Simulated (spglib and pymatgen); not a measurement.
```yaml
crystal:
  lattice:
    - [6.60139, 0.00000, 0.00000]
    - [-3.30069, 5.71697, 0.00000]
    - [0.00000, 0.00000, 3.91891]
  atoms:
    - { symbol: Zr, position: [0.41806, 0.41806, 0.50000] }
    - { symbol: Zr, position: [0.00000, 0.58194, 0.50000] }
    - { symbol: Zr, position: [0.58194, 0.00000, 0.50000] }
    - { symbol: As, position: [0.00000, 0.00000, 0.50000] }
    - { symbol: As, position: [0.66667, 0.33333, 0.00000] }
    - { symbol: As, position: [0.33333, 0.66667, 0.00000] }
    - { symbol: Ru, position: [0.00000, 0.24373, 0.00000] }
    - { symbol: Ru, position: [0.24373, 0.00000, 0.00000] }
    - { symbol: Ru, position: [0.75627, 0.75627, 0.00000] }
```

**Question.** Compute the reciprocal basis b1, b2, b3 (a_i·b_j = 2π δ_ij).

**Answer.** rows in 1/Å:
```
0.9518  0.5495  0.0000
0.0000  1.0990  0.0000
0.0000  0.0000  1.6033
```

Zone volume 1.677 Å⁻³.

**Question.** Reduce the Γ-centred 12×12×12 Monkhorst–Pack mesh by symmetry and time reversal: how many points are left?

**Answer.** 133 of 1728.

Coordinates from mp-8221 of the Materials Project (computed, not measured). Worked out with spglib and pymatgen to 0.01 Å.
